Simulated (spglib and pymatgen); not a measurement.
Total pair distribution g(r) of the ideal crystal, all pairs weighted alike, broadened by a Gaussian of σ = 0.08 Å:

```csv
r (Å),g(r)
2.2,0.00
2.3,0.01
2.4,0.15
2.5,1.12
2.6,3.09
2.7,4.49
2.8,2.70
2.9,1.04
3.0,1.59
3.1,2.31
3.2,1.15
3.3,0.18
3.4,0.36
3.5,1.14
3.6,1.18
3.7,0.71
3.8,0.30
3.9,0.67
4.0,0.77
4.1,0.45
4.2,0.48
4.3,0.44
4.4,0.20
4.5,0.13
4.6,0.67
4.7,1.16
4.8,1.52
4.9,1.81
5.0,2.19
5.1,2.01
5.2,1.58
5.3,1.31
5.4,1.07
5.5,1.07
5.6,0.96
5.7,0.58
5.8,0.37
5.9,0.18
6.0,0.56
```

### Question
Pick the candidate that matches the pair distribution.
A) Ta3Ge, I-4 (No. 82), a = b = 10.3598 Å, c = 5.1628 Å, α = β = γ = 90.00°
B) TaC, Fm-3m (No. 225), a = b = c = 4.4678 Å, α = β = γ = 90.00°
C) TaS2, R-3m, hexagonal axes (No. 166), a = b = 3.3834 Å, c = 19.0542 Å, α = β = 90.00°, γ = 120.00°
D) Ta5Ge3, I4/mcm (No. 140), a = b = 6.6348 Å, c = 12.0169 Å, α = β = γ = 90.00°

### Answer
D, Ta5Ge3, I4/mcm (No. 140), a = b = 6.6348 Å, c = 12.0169 Å, α = β = γ = 90.00°

Other candidates: Ta3Ge, DFT-relaxed, Materials Project mp-17728; TaC, DFT-relaxed, Materials Project mp-1086; TaS2, DFT-relaxed, Materials Project mp-555037.

Structure: Materials Project mp-17593, relaxed with DFT. Worked out with spglib and pymatgen to 0.01 Å.
